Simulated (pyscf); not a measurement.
Optimised with ωB97X-D3(BJ)/def2-SVP in PySCF.

**Question.** Estimate the classical barrier height and the reaction energy of `[CH2]=[CH][OH]` + `[OH]` [doublet] -> `[CH2]=[CH][O][OH]` + `[H]` [doublet] at ωB97M-D3(BJ)/def2-TZVP. The step runs on the doublet surface, breaks H–O and forms O–O; take the separated reactants as zero.

**Answer.** ΔE‡ = 78.8 kcal/mol, ΔE = +66.0 kcal/mol. Zero-point energy shifts the barrier by -2.6 kcal/mol. It is a substitution at O, with an imaginary mode of 1725i cm⁻¹. On the reactant side the descent ends in a complex, 4.0 kcal/mol under the separated species and 83.2 kcal/mol under the saddle at ωB97X-D3(BJ)/def2-TZVP. The same reactants have a lower exit, to •H₂C–CH₂–O–OH (barrier +73.2 kcal/mol at ωB97M-D3(BJ), against +78.8 kcal/mol here). H₂C=CH–OH lies 10.4 kcal/mol over its isomer H₃C–CH=O, and others may lie lower still (electronic energy, ωB97M-D3(BJ)). H₂C=CH–O–OH lies 95.7 kcal/mol over its isomer H₃C–C(=O)–OH, and others may lie lower still (electronic energy, ωB97M-D3(BJ)). One saddle was located; it need not be the lowest between these sides. The angle at the attacked O is 147°. Left out: the spin-orbit lowering of OH.
